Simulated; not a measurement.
## Ba2Ge (model cell, started as cuprite): a soft mode frozen in

Aim: this structure of Ba2Ge (model cell, started as cuprite) is to be tested for unstable modes, and one is followed downhill.

Calculated with an electronic-structure code; DFT PBEsol, scalar-relativistic, plane waves, PAW.

This is a report of a sequence of runs, with most program output left out.

The structure was built from a prototype and need not be the compound's stable phase.

## (1) Starting point

It takes space group Pn-3m (No. 224, cubic). The conventional cell has a = 7.104 Å, b = 7.104 Å, c = 7.104 Å, α = 90.00°, β = 90.00°, γ = 90.00°. Ge has 4 Ba at 3.08 Å nearest. Nearest to Ba lie 2 Ge at 3.08 Å. Farther neighbours are not listed.

## (2) Response at finite wavevector

The cell comes from relaxations at this level that are not shown. Stability and thermal properties need the whole zone. Linear response on a 2×2×2 q mesh gives force constants as far as a supercell of that size would.

Contents of input.yaml:

```yaml
crystal:
  lattice:
    - [7.1039125546, 0.0, 0.0]
    - [0.0, 7.1039125546, 0.0]
    - [0.0, 0.0, 7.1039125546]
  atoms:
    - { symbol: Ge, position: [0.0, 0.0, 0.0] }
    - { symbol: Ge, position: [0.5, 0.5, 0.5] }
    - { symbol: Ba, position: [0.25, 0.25, 0.25] }
    - { symbol: Ba, position: [0.75, 0.75, 0.25] }
    - { symbol: Ba, position: [0.75, 0.25, 0.75] }
    - { symbol: Ba, position: [0.25, 0.75, 0.75] }
kpoints:
  mp_grid: { grid: [6, 6, 6] }
hamiltonian:
  xc: pbesol
scf:
  occupations: { method: methfessel_paxton, width: 0.2 }
output:
  eigenvalues: true
phonons:
  method: dfpt
  qmesh: [2, 2, 2]
  temperatures: { t_max: 1000, t_step: 50 }
  qpath:
    path:
      - [[0.0, 0.0, 0.0], [0.0, 0.5, 0.0], [0.5, 0.5, 0.0], [0.0, 0.0, 0.0], [0.5, 0.5, 0.5], [0.0, 0.5, 0.0]]
      - [[0.5, 0.5, 0.5], [0.5, 0.5, 0.0]]
    npoints: 10
```

Run with:

```bash
$ dft run input.yaml --threads 8 --pin off --max-ram 14336MiB --backend cpu --events-out ev --progress --plain --runs-dir out
```

Wall time 3.3 min (8 threads of Arm Neoverse V2, shared host); peak memory 4.8 GiB; 26 min of CPU time.

Numbers from this step:

```
volume per atom                                         : 59.75 Å³
gap on the k-mesh                                       : 0 eV
sum-rule residual before enforcement                    : 6.89e-5 eV/Å²
lowest frequency on the path                            : -62.05 cm⁻¹
point group                                             : m-3m
highest frequency on the path or at a solved wavevector : 155.2 cm⁻¹
highest optical mode at the zone centre (no LO-TO term) : 153.3 cm⁻¹
lowest optical zone-centre mode                         : -62.05 cm⁻¹
lowest mode on the q mesh (acoustic modes at Γ apart)   : -62.05 cm⁻¹
```

Frequencies (cm⁻¹) solved at each irreducible wavevector; negative means imaginary. Frequencies by wavevector, by row:

```csv
q in reciprocal lattice units,star,mode 1,mode 2,mode 3,mode 4,mode 16,mode 17,mode 18
0 0 0,1,-62,-62,-62,0,153.3,153.3,153.3
0 0 -0.5,3,-40.5,-40.5,-24.2,-24.2,133.1,155.2,155.2
0 -0.5 -0.5,3,-35.4,-35.4,-34.9,-34.9,136.2,153.7,153.7
-0.5 -0.5 -0.5,1,-40.8,-40.8,-30.9,-30.9,154.9,154.9,154.9
```

Interpolated from a 2×2×2 q mesh. Phonon branches along the path, in cm⁻¹:

```
    point  branch 1  branch 2  branch 3  branch 4  branch 15  branch 16  branch 17  branch 18
        Γ       -62       -62       -62         0        111        153        153        153
  halfway       -54       -54       -52        -5        121        147        154        154
        X       -41       -41       -24       -24        133        133        155        155
  halfway       -39       -39       -34       -34        135        135        154        154
        M       -35       -35       -35       -35        136        136        154        154
  halfway       -55       -48       -38       -21        126        145        153        154
        Γ       -62       -62       -62         0        111        153        153        153
  halfway       -49       -49       -22       -22        125        146        154        154
        R       -41       -41       -31       -31        108        155        155        155
  halfway       -42       -40       -31       -29        126        145        154        155
        X       -41       -41       -24       -24        133        133        155        155
jump to R       -41       -41       -31       -31        108        155        155        155
  halfway       -39       -38       -33       -33        121        149        154        154
        M       -35       -35       -35       -35        136        136        154        154
```

Symmetry leaves 4 wavevectors to solve. The lowest mode among them, the acoustic zeros apart, lies at Γ and is imaginary, 62.0i cm⁻¹, so the energy falls along it.

## (3) The mode frozen in, largest atomic shift 0 Å

The mode followed lies at Γ with frequency 62.0i cm⁻¹ and is 3-fold degenerate, the softest among the wavevectors solved. At small amplitude the distorted cell has space group no. 39 by a symmetry search on the positions. The undistorted cell that holds it gives the zero of energy on the same k mesh.

input.yaml, the sections that differ from step 2:

```yaml
output:
  forces: true
  stress: true
  eigenvalues: true
# crystal, kpoints, hamiltonian, scf: as in step 2
# phonons: removed
```

The job ended after 2.3 s (8 threads; peak memory 1.2 GiB).

This step gave:

```
pressure                         : 0.002981 GPa
energy from the undistorted cell : 0 meV/atom
```

The run ends at a pressure of 0.00 GPa.

## (4) The mode frozen in, largest atomic shift 0.6 Å

The atoms are moved along the unstable eigenvector, the largest shift by 0.6 Å, with the cell fixed.

input.yaml, the sections that differ from step 3:

```yaml
crystal:
  lattice:
    - [7.1039125546, 0.0, 0.0]
    - [0.0, 7.1039125546, 0.0]
    - [0.0, 0.0, 7.1039125546]
  atoms:
    - { symbol: Ge, position: [-0.0597225917, 0.0, -0.0597225917] }
    - { symbol: Ge, position: [0.4402774083, 0.5, 0.4402774083] }
    - { symbol: Ba, position: [0.2358327528, 0.1900792055, 0.2358327528] }
    - { symbol: Ba, position: [0.7957535473, 0.75, 0.2957535473] }
    - { symbol: Ba, position: [0.7358327528, 0.3099207945, 0.7358327528] }
    - { symbol: Ba, position: [0.2957535473, 0.75, 0.7957535473] }
# kpoints, hamiltonian, scf, output: as in step 3
```

Elapsed: 7.4 s, on 8 threads; peak memory 1.2 GiB; 57 s of CPU time.

This step gave:

* pressure: -1.383 GPa
* energy from the undistorted cell: -99.33 meV/atom

The energy, extrapolated to zero smearing, is -99.33 meV/atom against the undistorted cell.

The run ends at a pressure of -1.38 GPa, with forces up to 0.65 eV/Å.

## (5) Energy along the mode, all amplitudes (two of the runs are shown above)

An imaginary frequency means negative curvature, so the energy should fall and then rise again as anharmonic terms take over.

This step gave:

```
depth at the lowest point sampled  : 99.33 meV/atom
largest atomic shift at that point : 0.6 Å
```

Table of energy from the parent by largest atomic shift:

| largest atomic shift (Å) | energy from the parent (meV/atom) |
| --- | --- |
| 0.000 | 0 |
| 0.040 | -0.88 |
| 0.080 | -3.48 |
| 0.140 | -10.3 |
| 0.220 | -23.7 |
| 0.320 | -44.7 |
| 0.450 | -73.2 |
| 0.600 | -99.3 |

Displacement at unit largest shift by atom:

```
atom   x (Å)   y (Å)   z (Å)   size
 Ge1  -0.707   0.000  -0.707  1.000
 Ge2  -0.707   0.000  -0.707  1.000
 Ba3  -0.168  -0.709  -0.168  0.748
 Ba4   0.542   0.000   0.542  0.767
 Ba5  -0.168   0.709  -0.168  0.748
 Ba6   0.542   0.000   0.542  0.767
```

The lowest of the steps tried is the last one, at 0.6 Å, 99.3 meV/atom below the parent; the bottom of the well need not coincide with a step.

## (6) Relaxing from the distorted cell

Starting from the lowest point found, all atoms and the cell are let go, so that strain and other modes of the same symmetry can join in.

input.yaml, as its differences from that of step 4:

```diff
@@ -22 +22,10 @@
   eigenvalues: true
+  write_density: true
+  write_potential: true
+  elf: true
+  volumetric_format: npy
+relax:
+  adjacent_minimum: "off"
+  f_tol: 0.002
+  max_steps: 120
+  cell: { stress_tol: 0.03 }
```

Elapsed: 3.3 min, on 8 threads; peak memory 1.3 GiB; 26 min of CPU time.

Step by step:

```
step  energy less that of the first step (eV)  largest force component (eV/Å)  pressure (GPa)  volume (Å³)
   1                                   0.0000                          0.6496           -1.38       358.50
   2                                  -0.6726                          0.4846           -1.23       325.26
   3                                  -1.1976                          0.3856           -1.23       304.81
   4                                  -1.7161                          0.4064           -1.15       285.07
   5                                  -2.1175                          0.2096           -0.72       267.22
   6                                  -2.3517                          0.1636           -0.22       256.05
   7                                  -2.5760                          0.0981           -0.17       246.65
   8                                  -2.8260                          0.1286            0.33       235.25
   9                                  -2.9568                          0.2765           -0.24       230.08
  10                                  -3.0011                          0.2341            0.54       219.84
  11                                  -3.0300                          0.0633            0.13       224.14
  12                                  -3.0313                          0.0174           -0.03       225.61
  13                                  -3.0314                          0.0014            0.00       225.45
  14                                  -3.0314                          0.0011            0.00       225.41
  15                                  -3.0314                          0.0007            0.00       225.41
  16                                  -3.0314                          0.0001            0.00       225.44
 17*                                  -3.0377                          0.0026            0.06       225.44
  18                                  -3.0382                          0.0057            0.00       225.78
  19                                  -3.0384                          0.0020            0.01       225.55
  20                                  -3.0384                          0.0001            0.00       225.61
 21*                                  -3.0384                          0.0001            0.00       225.61
```

Relaxation steps marked * repeat the geometry before them on a plane-wave basis chosen anew for their cell, so energy and pressure can jump there.

Forces are held to the 4 operations that the run works with; a distortion that breaks them can't arise in this run.

```
     cell as run  before  after   change
           a (Å)   7.104  5.208  -26.7 %
           b (Å)   7.104  8.316  +17.1 %
           c (Å)   7.104  5.208  -26.7 %
volume (Å³/atom)   59.75  37.60  -37.1 %
```

The atoms that moved most (Å, as changes of fractional coordinates times the final cell):

```csv
atom,dx,dy,dz,length
Ge1,-0.606,-0.040,-0.606,0.858
Ge2,-0.606,0.040,-0.606,0.858
Ba5,0.459,0.537,0.459,0.842
Ba3,0.459,-0.537,0.459,0.842
Ba4,0.147,0.000,0.147,0.208
Ba6,0.147,0.000,0.147,0.208
```

The relaxed structure:

```xyz
6
Lattice="5.2085 0.0000 0.0000 0.0000 8.3165 0.0000 0.0000 0.0000 5.2085" Properties=species:S:1:pos:R:3 pbc="T T T"
Ge   -0.9169   -0.0397   -0.9169
Ge    1.6874    4.1980    1.6874
Ba    1.6872    1.0437    1.6872
Ba    4.2916    6.2374    1.6874
Ba    4.2914    3.1146    4.2914
Ba    1.6874    6.2374    4.2916
```

Numbers from this step:

* pressure: 1.67e-4 GPa
* volume per atom: 37.60 Å³

ELF in the bc plane at fractional x = 0.324, with atoms of Ge and Ba within 0.2 Å of it. It is the smooth field of the valence electrons, not physical close to the nuclei.

Ten even steps from '0' (0.01) to '9' (0.87), each cell a mean:
```
00000002345421589899610
11111011222102794049820
11211111122102893039820
01100011333211697589720
00000002466632369998410
02343102677764224664100
47998512676556532211001
89889832664334665321113
98216942552003577642115
97105952541002577653116
99658942553114676432114
69999722675445653211001
14675212677765322332000
00110002577752247997300
```
Columns run along b (8.3 Å), rows up along c (5.2 Å). Atoms in or near the plane, at fractional coordinates: Ge at (0.50, 0.32), Ba at (0.13, 0.32), Ba at (0.75, 0.82).

Valence density in the bc plane at fractional x = 0.324, with atoms of Ge and Ba within 0.2 Å of it. It is the smooth field of the valence electrons, not physical close to the nuclei.

Values in e/Å³, 8 rows by 16 columns, each cell a mean:
```
 0  0  0  0  0  0  0  0  0  0  1  1  1  1  0  0
 0  0  0  0  0  0  0  0  0  0  1  1  1  1  0  0
 0  0  0  0  0  0  0  0  0  0  0  1  1  1  0  0
 0  0  1  0  0  0  0  0  0  0  0  0  0  0  0  0
 1  1  1  1  0  0  0  3  7  1  0  0  0  0  0  0
 1  1  1  1  0  0  1  9 24  2  0  0  0  0  0  0
 0  1  1  1  0  0  0  1  1  0  0  0  0  0  0  0
 0  0  0  0  0  0  0  0  0  0  0  0  1  0  0  0
```
Columns run along b (8.3 Å), rows up along c (5.2 Å). Atoms in or near the plane, at fractional coordinates: Ge at (0.50, 0.32), Ba at (0.13, 0.32), Ba at (0.75, 0.82).

Electrostatic potential energy in the bc plane at fractional x = 0.324, with atoms of Ge and Ba within 0.2 Å of it. With pseudopotentials it is smooth inside the atoms' cores, unlike the true potential.

Ten even steps from '_' (-35 eV) to '@' (12 eV), each cell a mean:
```
@@@@@@@@@@@@@@@@@@@@@@@@@@@@##==......==##%%@@
@@@@@@@@@@@@@@@@@@@@@@@@@@%%**::______::**%%@@
@@@@@@@@@@@@@@@@@@@@@@@@@@%%++::______..++%%@@
@@@@@@@@@@@@@@@@@@@@@@@@@@%%##--..__..--**%%@@
@@@@@@@@@@@@@@@@@@@@@@@@@@@@%%**==----**%%@@@@
@@%%%%%%%%%%@@@@@@@@@@@@@@@@@@%%######%%%%@@@@
%%**++==**##%%@@@@@@%%####%%@@@@@@@@@@@@@@@@%%
**--....::++%%@@@@%%++----++%%@@@@@@@@@@@@@@%%
==..______--##@@%%**::__..--##@@@@@@@@@@@@@@%%
==________::##%%%%++::____::##@@@@@@@@@@@@@@##
++::____..==##@@@@##--::::==%%@@@@@@@@@@@@@@%%
##++----==**%%@@@@@@##++**##@@@@@@@@@@@@@@@@%%
%%%%######%%@@@@@@@@@@@@@@@@@@@@%%%%%%%%@@@@@@
@@@@@@%%@@@@@@@@@@@@@@@@@@@@%%##++==++##%%@@@@
```
Columns run along b (8.3 Å; values clipped at the 3rd and 97th percentile), rows up along c (5.2 Å). Atoms in or near the plane, at fractional coordinates: Ge at (0.50, 0.32), Ba at (0.13, 0.32), Ba at (0.75, 0.82).

The distorted start has space group Aem2; the relaxation ends in P4/nmm.

[end of part 1 of 2]

[Logs are printed without paths, hosts, clocks, repeated set-up lines and the standing remarks that a program may print on its own settings, such as how far it seeks lower states.]

[Hosts, paths, dates, database ids (printed as entryN), source tags and the programs' standing remarks are cut or masked in the printed files.]
